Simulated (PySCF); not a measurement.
Gas-phase reaction: WF6 + 2 FO → WO2F2 + 6 F

Method: PySCF energies (xtb for GFN2) plus ideal-gas RRHO corrections (1 bar). † marks an energy on the PBE0/def2-TZVP geometry and frequencies; other levels use their own. MP2 freezes the core. Open shells (unrestricted): FO (multiplicity 2, electronic degeneracy 4), F (multiplicity 2, electronic degeneracy 6); the rest are closed-shell singlets. GFN2 has no spin-polarisation term. Spin-orbit splitting is ignored; it lowers the true energy and changes the entropy of FO, F. B3LYP is the form with VWN-RPA correlation. W: scalar-relativistic def2 core potential, no spin-orbit coupling. WO2F2: computed as isolated molecules; such fragments, hydroxides, amides, oligomers or adducts are transient or little studied in the gas. MP2 isn't extrapolated to the basis-set limit; its ΔH°(298 K) is 866.5 kJ in def2-SVP and 941.6 kJ in def2-TZVPP. The harmonic model lacks anharmonicity and excited electronic states, which grow with temperature; levels with a mode under 35 cm⁻¹ are left out. Warning, point group unlike the PBE0 one: WO2F2 (GFN2-xTB).

ΔH° and ΔS° at 298 K: B3LYP/def2-TZVP† 1032 kJ, 498 J/K; GFN2-xTB 1455 kJ, 490 J/K; MP2/def2-SVP† 867 kJ, 498 J/K; PBE0/def2-SVP† 1057 kJ, 498 J/K; PBE0/def2-TZVP 1021 kJ, 498 J/K.

**Question.** With the heat capacities included, give log10 K (1 bar) at 500, 800, 1000, 1600, 2500 K from B3LYP/def2-TZVP†, GFN2-xTB, MP2/def2-SVP†, PBE0/def2-SVP†, PBE0/def2-TZVP.

**Answer.** 
```
T (K)  B3LYP/def2-TZVP†  GFN2-xTB  MP2/def2-SVP†  PBE0/def2-SVP†  PBE0/def2-TZVP
-----  ----------------  --------  -------------  --------------  --------------
500               -81.7    -126.3          -64.4           -84.3           -80.5
800               -41.1     -69.2          -30.3           -42.7           -40.4
1000              -27.6     -50.1          -18.9           -28.8           -27.0
1600               -7.2     -21.5           -1.8            -8.0            -6.8
2500                5.0      -4.4            8.5             4.5             5.3
```
